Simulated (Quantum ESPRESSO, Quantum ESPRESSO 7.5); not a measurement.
# KBeBr3 (cubic perovskite type): gap and tunnelling decay against the lattice constant

Wanted: energy, gap and decay constants of KBeBr3 (cubic perovskite type) over a range of lattice constants.

Calculated with Quantum ESPRESSO 7.5; plane-wave DFT, PBE, GBRV ultrasoft pseudopotentials.

The structure was built from a prototype and need not be the compound's stable phase.

### Step 1. Set-up

It takes space group Pm-3m (No. 221, cubic). Conventional cell: a = 4.703 Å, b = 4.703 Å, c = 4.703 Å, α = 90.00°, β = 90.00°, γ = 90.00°. Nearest to K lie 12 Br at 3.33 Å. Br has 2 Be at 2.35 Å and 4 K at 3.33 Å nearest. Nearest to Be lie 6 Br at 2.35 Å. Farther neighbours and most contacts between anions are not listed.

### Step 2. Self-consistent run, a = 4.703 Å

pwcond needs a cell whose third axis lies along the current and stands perpendicular to the other two.

The input, a0.scf.in:

```
&control
  prefix = 'a0.scf'
  outdir = './out'
  pseudo_dir = './pseudo'
  calculation = 'scf'
  tprnfor = .true.
/
&system
  ibrav = 0
  nat = 5
  ntyp = 3
  ecutwfc = 40
  ecutrho = 200
  occupations = 'fixed'
  nbnd = 21
/
&electrons
  conv_thr = 1e-09
  mixing_beta = 0.6
  electron_maxstep = 120
/
ATOMIC_SPECIES
  K   39.0983  k_pbe_v1.4.uspp.F.UPF
  Br  79.9040  br_pbe_v1.4.uspp.F.UPF
  Be  9.0122  be_pbe_v1.4.uspp.F.UPF
CELL_PARAMETERS angstrom
  4.70300000000000 0.00000000000000 0.00000000000000
  0.00000000000000 4.70300000000000 0.00000000000000
  0.00000000000000 0.00000000000000 4.70300000000000
ATOMIC_POSITIONS crystal
  K   0.000000000000 0.000000000000 0.000000000000
  Br  0.500000000000 0.500000000000 0.000000000000
  Be  0.500000000000 0.500000000000 0.500000000000
  Br  0.500000000000 0.000000000000 0.500000000000
  Br  0.000000000000 0.500000000000 0.500000000000
K_POINTS automatic
  6 6 6 0 0 0
```

Run with:

```sh
> OMP_NUM_THREADS=1 mpirun -n 4 pw.x -nk 4 -in a0.scf.in > a0.scf.out
```

Output:

```text
Program PWSCF v.7.5 starts
[citation notice left out]

     Parallel version (MPI & OpenMP), running on       4 processor cores
     Number of MPI processes:                 4
     Threads/MPI process:                     1

     MPI processes distributed on     1 nodes
[...]
Current dimensions of program PWSCF are:
     Max number of different atomic species (ntypx) = 10
     Max number of k-points (npk) =  40000
     Max angular momentum in pseudopotentials (lmaxx) =  4
     Message from routine setup:
     using ibrav=0 with symmetry is DISCOURAGED, use correct ibrav instead

     K-points division:     npool     =       4
     Subspace diagonalization in iterative solution of the eigenvalue problem:
     a serial algorithm will be used

     G-vector sticks info
     --------------------
     sticks:   dense  smooth     PW     G-vecs:    dense   smooth      PW
     Sum        1257    1005    293                33401    23871    3911

     Using Slab Decomposition

     bravais-lattice index     =            0
     lattice parameter (alat)  =       8.8874  a.u.
     unit-cell volume          =     701.9748 (a.u.)^3
     number of atoms/cell      =            5
     number of atomic types    =            3
     number of electrons       =        34.00
     number of Kohn-Sham states=           21
     kinetic-energy cutoff     =      40.0000  Ry
     charge density cutoff     =     200.0000  Ry
     scf convergence threshold =      1.0E-09
     mixing beta               =       0.6000
     number of iterations used =            8  plain     mixing
     Exchange-correlation=  SLA  PW   PBX  PBC
                           (   1   4   3   4   0   0   0)

     celldm(1)=   8.887382  celldm(2)=   0.000000  celldm(3)=   0.000000
     celldm(4)=   0.000000  celldm(5)=   0.000000  celldm(6)=   0.000000

     crystal axes: (cart. coord. in units of alat)
               a(1) = (   1.000000   0.000000   0.000000 )
               a(2) = (   0.000000   1.000000   0.000000 )
               a(3) = (   0.000000   0.000000   1.000000 )

     reciprocal axes: (cart. coord. in units 2 pi/alat)
               b(1) = (  1.000000  0.000000  0.000000 )
               b(2) = (  0.000000  1.000000  0.000000 )
               b(3) = (  0.000000  0.000000  1.000000 )

     PseudoPot. # 1 for K  read from file:
     ./pseudo/k_pbe_v1.4.uspp.F.UPF
     Pseudo is Ultrasoft + core correction, Zval =  9.0
     Generated by new atomic code, or converted to UPF format
     Using radial grid of  841 points,  6 beta functions with:
                l(1) =   0
                l(2) =   0
                l(3) =   1
                l(4) =   1
                l(5) =   2
                l(6) =   2
     Q(r) pseudized with  6 coefficients,  rinner =    1.500   1.500   1.500
                                                       1.500   1.500

     PseudoPot. # 2 for Br read from file:
     ./pseudo/br_pbe_v1.4.uspp.F.UPF
     Pseudo is Ultrasoft + core correction, Zval =  7.0
     Generated by new atomic code, or converted to UPF format
     Using radial grid of  879 points,  6 beta functions with:
                l(1) =   0
                l(2) =   0
                l(3) =   1
                l(4) =   1
                l(5) =   2
                l(6) =   2
     Q(r) pseudized with  8 coefficients,  rinner =    1.100   1.100   1.100
                                                       1.100   1.100

     PseudoPot. # 3 for Be read from file:
     ./pseudo/be_pbe_v1.4.uspp.F.UPF
     Pseudo is Ultrasoft, Zval =  4.0
     Generated by new atomic code, or converted to UPF format
     Using radial grid of  769 points,  6 beta functions with:
                l(1) =   0
                l(2) =   0
                l(3) =   0
                l(4) =   1
                l(5) =   1
                l(6) =   2
     Q(r) pseudized with 10 coefficients,  rinner =    1.000   1.000   1.000
                                                       1.000   1.000

     atomic species   valence    mass     pseudopotential
     K                 9.00    39.09830     K ( 1.00)
     Br                7.00    79.90400     Br( 1.00)
     Be                4.00     9.01220     Be( 1.00)

     48 Sym. Ops., with inversion, found

   Cartesian axes

     site n.     atom                  positions (alat units)
         1        K      tau(   1) = (   0.0000000   0.0000000   0.0000000  )
         2        Br     tau(   2) = (   0.5000000   0.5000000   0.0000000  )
         3        Be     tau(   3) = (   0.5000000   0.5000000   0.5000000  )
         4        Br     tau(   4) = (   0.5000000   0.0000000   0.5000000  )
         5        Br     tau(   5) = (   0.0000000   0.5000000   0.5000000  )

     number of k points=    20
                       cart. coord. in units 2pi/alat
        k(    1) = (   0.0000000   0.0000000   0.0000000), wk =   0.0092593
        k(    2) = (   0.0000000   0.0000000   0.1666667), wk =   0.0555556
        k(    3) = (   0.0000000   0.0000000   0.3333333), wk =   0.0555556
        k(    4) = (   0.0000000   0.0000000  -0.5000000), wk =   0.0277778
        k(    5) = (   0.0000000   0.1666667   0.1666667), wk =   0.1111111
        k(    6) = (   0.0000000   0.1666667   0.3333333), wk =   0.2222222
        k(    7) = (   0.0000000   0.1666667  -0.5000000), wk =   0.1111111
        k(    8) = (   0.0000000   0.3333333   0.3333333), wk =   0.1111111
        k(    9) = (   0.0000000   0.3333333  -0.5000000), wk =   0.1111111
        k(   10) = (   0.0000000  -0.5000000  -0.5000000), wk =   0.0277778
[...]
k(   20) = (  -0.5000000  -0.5000000  -0.5000000), wk =   0.0092593

     Dense  grid:    33401 G-vectors     FFT dimensions: (  45,  45,  45)

     Smooth grid:    23871 G-vectors     FFT dimensions: (  36,  36,  36)

     Estimated max dynamical RAM per process >      60.08 MB

     Estimated total dynamical RAM >     215.85 MB

     Initial potential from superposition of free atoms

     starting charge      33.4964, renormalised to      34.0000
     Starting wfcs are   25 randomized atomic wfcs

     total cpu time spent up to now is        1.0 secs

     per-process dynamical memory:    55.1 Mb

     Self-consistent Calculation

     iteration #  1     ecut=    40.00 Ry     beta= 0.60
     Davidson diagonalization with overlap
     ethr =  1.00E-02,  avg # of iterations =  4.8

     Threshold (ethr) on eigenvalues was too large:
     Diagonalizing with lowered threshold

     Davidson diagonalization with overlap
     ethr =  2.37E-04,  avg # of iterations =  6.7

     total cpu time spent up to now is        1.6 secs

     total energy              =    -226.08974245 Ry
     estimated scf accuracy    <       0.06257817 Ry

     iteration #  2     ecut=    40.00 Ry     beta= 0.60
[...]
total energy              =    -226.10353222 Ry
     estimated scf accuracy    <       0.00226118 Ry

     iteration #  3     ecut=    40.00 Ry     beta= 0.60
[...]
c_bands:  1 eigenvalues not converged
[...]
total energy              =    -226.10430220 Ry
     estimated scf accuracy    <       0.00036790 Ry

     iteration #  4     ecut=    40.00 Ry     beta= 0.60
[...]
total energy              =    -226.10438112 Ry
     estimated scf accuracy    <       0.00004903 Ry

     iteration #  5     ecut=    40.00 Ry     beta= 0.60
[...]
total energy              =    -226.10438459 Ry
     estimated scf accuracy    <       0.00000662 Ry

     iteration #  6     ecut=    40.00 Ry     beta= 0.60
[...]
total energy              =    -226.10438765 Ry
     estimated scf accuracy    <       0.00000219 Ry

     iteration #  7     ecut=    40.00 Ry     beta= 0.60
[...]
total energy              =    -226.10438769 Ry
     estimated scf accuracy    <       0.00000030 Ry

     iteration #  8     ecut=    40.00 Ry     beta= 0.60
[...]
total energy              =    -226.10438787 Ry
     estimated scf accuracy    <       0.00000011 Ry

     iteration #  9     ecut=    40.00 Ry     beta= 0.60
[...]
total energy              =    -226.10438788 Ry
     estimated scf accuracy    <          4.2E-09 Ry

     iteration # 10     ecut=    40.00 Ry     beta= 0.60
[...]
total energy              =    -226.10438789 Ry
     estimated scf accuracy    <          2.7E-09 Ry

     iteration # 11     ecut=    40.00 Ry     beta= 0.60
[...]
End of self-consistent calculation

          k = 0.0000 0.0000 0.0000 (  2969 PWs)   bands (ev):

   -95.4284 -22.7721  -9.6008  -7.7227  -7.7227  -6.3097  -6.3097  -6.3097
     0.7655   0.7655   0.7655   4.5837   4.5837   4.5837   5.2492   5.2492
     5.2492   7.2377  11.0892  11.3987  11.3987

          k = 0.0000 0.0000 0.1667 (  3006 PWs)   bands (ev):

   -95.4285 -22.7715  -9.5283  -7.8912  -7.7160  -6.3057  -6.3057  -6.2606
     0.8347   0.8347   0.9584   4.4178   4.4299   4.4299   4.7263   5.1119
     5.1119   7.7253  11.5515  11.7801  11.9186

          k = 0.0000 0.0000 0.3333 (  2986 PWs)   bands (ev):

   -95.4284 -22.7703  -9.3373  -8.2459  -7.7025  -6.2968  -6.2968  -6.1886
     0.9925   0.9925   1.4750   3.7536   4.0543   4.0543   4.1224   4.9352
     4.9352   8.9273  12.1308  12.6197  12.7223

          k = 0.0000 0.0000-0.5000 (  2946 PWs)   bands (ev):

   -95.4282 -22.7696  -9.1879  -8.4673  -7.6957  -6.2920  -6.2920  -6.1613
     1.0844   1.0844   1.9266   3.1248   3.8456   3.8456   3.9888   4.8734
     4.8734  10.6021  10.7480  12.8535  13.4184

          k = 0.0000 0.1667 0.1667 (  2981 PWs)   bands (ev):

   -95.4284 -22.7709  -9.4548  -7.9554  -7.7978  -6.3012  -6.2698  -6.2573
     0.6098   0.9107   1.4559   3.7676   4.3247   4.4163   4.6273   4.9215
     5.2798   8.0411  11.9944  12.0461  12.0727

          k = 0.0000 0.1667 0.3333 (  2997 PWs)   bands (ev):

   -95.4284 -22.7697  -9.2591  -8.2594  -7.8123  -6.2933  -6.2709  -6.2013
     0.6045   1.0857   2.1298   3.0295   3.9399   4.0108   4.6674   4.6680
     5.1220   9.0548  12.3976  12.9042  12.9839

[...]
highest occupied, lowest unoccupied level (ev):     6.0484    7.2377

!    total energy              =    -226.10438789 Ry
     estimated scf accuracy    <          1.3E-10 Ry

     The total energy is the sum of the following terms:
     one-electron contribution =     -28.06971039 Ry
     hartree contribution      =      25.12615809 Ry
     xc contribution           =     -92.90750833 Ry
     ewald contribution        =    -130.25332726 Ry

     convergence has been achieved in  11 iterations

     Forces acting on atoms (cartesian axes, Ry/au):

     atom    1 type  1   force =     0.00000000    0.00000000    0.00000000
     atom    2 type  2   force =     0.00000000    0.00000000    0.00000000
     atom    3 type  3   force =     0.00000000    0.00000000    0.00000000
     atom    4 type  2   force =     0.00000000    0.00000000    0.00000000
     atom    5 type  2   force =     0.00000000    0.00000000    0.00000000

     Total force =     0.000000     Total SCF correction =     0.000000

[...]
=------------------------------------------------------------------------------=
   JOB DONE.
=------------------------------------------------------------------------------=
```

The job ended after 5.2 s (4 MPI ranks of AMD EPYC 9R45, shared host; peak memory 0.42 GiB).

Numbers from this step:

- free energy: -3076.3069 eV
- valence top, on the run's zero: 6.048 eV
- conduction bottom, on the run's zero: 7.238 eV
- gap by band count: 1.189 eV

(Continued in part 2 of 4.)

[Logs are printed without paths, hosts, clocks, repeated set-up lines and the standing remarks that a program may print on its own settings, such as how far it seeks lower states.]

[Hosts, paths, dates, database ids (printed as entryN), source tags and the programs' standing remarks are cut or masked in the printed files.]

[Maps of the electrostatic potential energy from the unnamed code leave out the sawtooth potential of an applied field or a dipole correction, so their vacuum need not be flat; planar profiles and work functions include it.]
